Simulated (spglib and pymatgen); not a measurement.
## Cr2CuSe4 in Fd-3m

Space group Fd-3m, origin choice 1 (No. 227); a = b = c = 10.3697 Å, α = β = γ = 90.00°

```tsv
atom	site	symmetry	x	y	z
Cr	16c	.-3m	0.1250	0.1250	0.1250
Cu	8b	-43m	0.5000	0.5000	0.5000
Se	32e	.3m	0.3680	0.3680	0.3680
```

### Question
Do the factor-group analysis of the Γ-point phonons.

### Answer
Point group m-3m, 14 atoms in the primitive cell, 42 modes. Γ = A1g + Eg + T1g + 3T2g + 2A2u + 2Eu + 5T1u + 2T2u. Acoustic: T1u. IR active: 4T1u. Raman active: A1g + Eg + 3T2g. Silent: T1g + 2A2u + 2Eu + 2T2u. (Labels as in phonopy's character tables, standard setting.)

### Question
State what symmetry allows for the dielectric, piezoelectric and elastic tensors.

### Answer
- Point group = m-3m
- Centre of inversion = yes
- Chiral (Sohncke) group = no
- Spontaneous polarisation = forbidden
- Dielectric tensor = 1 independent; non-zero ε11, ε22, ε33
- Piezoelectric tensor = all zero
- Elastic tensor = 3 independent; non-zero C11, C12, C13, C22, C23, C33, C44, C55, C66

(Cartesian frame: a along x, b in the xy plane; Voigt indices.)

Structure: Materials Project mp-3880, relaxed with DFT. By spglib and pymatgen, symprec 0.01 Å.
